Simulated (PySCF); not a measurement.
Gas-phase reaction: 4 AlCH3 + C4H8 (cis-2-butene) → 4 Al + 4 C2H5

Energies from PySCF, thermal terms from the rigid-rotor harmonic-oscillator model, ideal gas at 1 bar. † marks an energy on the PBE0/def2-TZVP geometry and frequencies; other levels use their own. MP2 freezes the core. 6-31G* has spherical d functions here. Open shells (unrestricted): Al (multiplicity 2), C2H5 (multiplicity 2); the rest are closed-shell singlets. Spin-orbit splitting is ignored; it lowers the true energy and changes the entropy of Al. B3LYP is the form with VWN-RPA correlation. AlCH3: computed as isolated molecules; such fragments, hydroxides, amides, oligomers or adducts are transient or little studied in the gas. MP2 isn't extrapolated to the basis-set limit.

PBE0/def2-SVP† gives ΔH°(298 K) = 1020 kJ.

Q: What do B3LYP/6-31G*, MP2/def2-TZVPP†, PBE0/def2-QZVP† give?

A: B3LYP/6-31G*: 988 kJ; MP2/def2-TZVPP†: 1111 kJ; PBE0/def2-QZVP†: 1018 kJ. For scale, ΔH°(298 K) is 1020 kJ at this level, 1127 kJ at ωB97M-V/def2-TZVP†, and runs from 617 to 1628 kJ over the 19 levels computed.
